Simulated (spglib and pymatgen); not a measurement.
This cell was written in a non-standard basis with a shifted origin.

```xyz
30
Lattice="5.2795 -3.0451 0.0000 7.0191 -3.0451 -11.4412 3.5399 3.0451 11.4412" Properties=species:S:1:pos:R:3 pbc="T T T"
Ca     2.3035     0.3446     3.2496
Ca    11.1126    -2.6939    -2.3531
Ca     7.6014    -2.7006    -2.4549
Ca     9.3513     0.3513     3.1478
Fe     7.6150     0.3488     9.2688
Fe     5.8299     0.3488     2.9670
Fe    13.7415    -4.2262    -5.3232
Fe     5.8244    -2.6738    -5.2328
Fe     5.8590    -1.6701     0.3939
Fe    12.8717    -1.7286     0.3974
Fe     4.0806     0.3714     6.0275
Fe     9.3255    -1.6701     0.4008
Fe     8.4620    -4.2061    -5.3232
O      7.5896     0.3622     7.2483
O      6.0701     1.2794     9.8111
O      9.3066    -1.4539    -1.6346
O      9.3482    -2.7195    -4.2558
O      6.7395    -1.1317    -4.2443
O      8.4450    -1.1317     5.0390
O      4.9369     1.8793     7.2014
O      5.8553     0.3622     4.9875
O      5.8779    -1.4539     2.4293
O      7.5922    -2.7590     0.3974
O      9.5220    -1.8327     2.4350
O      5.6625    -1.8327    -1.6403
O     11.1196    -2.6610     0.1640
O     14.6238    -2.6610     0.6308
O     12.6543    -1.7657     2.4247
O      7.5758    -2.7195    -6.3907
O     10.2476    -4.2110    -6.4067
```

**Question.** What is the symmetry of this crystal? Give space group, standard cell and sites.

**Answer.** Monoclinic, point group 2, Pearson symbol mS60; the primitive cell holds 30 atoms. Sites, in one of the equivalent choices of origin:

Space group C2 (No. 5); a = 10.559 Å, b = 6.090 Å, c = 11.573 Å, α = γ = 90.00°, β = 98.65°

```
atom  site  symmetry       x       y       z
----  ----  --------  ------  ------  ------
Ca      4c         1  0.0402  0.4989  0.2493
Ca      4c         1  0.2062  0.0000  0.2404
Fe      4c         1  0.1642  0.6681  0.0003
Fe      2a         2  0.0000  0.1585  0.0000
Fe      4c         1  0.3701  0.4996  0.2246
Fe      4c         1  0.2515  0.0033  0.5079
Fe      2b         2  0.5000  0.2484  0.5000
Fe      2b         2  0.5000  0.7517  0.5000
O       4c         1  0.1693  0.0054  0.0204
O       4c         1  0.0086  0.1524  0.1772
O       4c         1  0.2121  0.6414  0.1781
O       4c         1  0.3669  0.2036  0.1776
O       2a         2  0.0000  0.4893  0.0000
O       4c         1  0.1535  0.2509  0.4053
O       4c         1  0.3524  0.2565  0.5943
O       4c         1  0.0984  0.0018  0.5988
O       4c         1  0.0993  0.4958  0.5933
```

The structure is the DFT-relaxed one (GGA, GGA+U or r2SCAN) of Materials Project entry mp-28009. By spglib and pymatgen, symprec 0.01 Å.
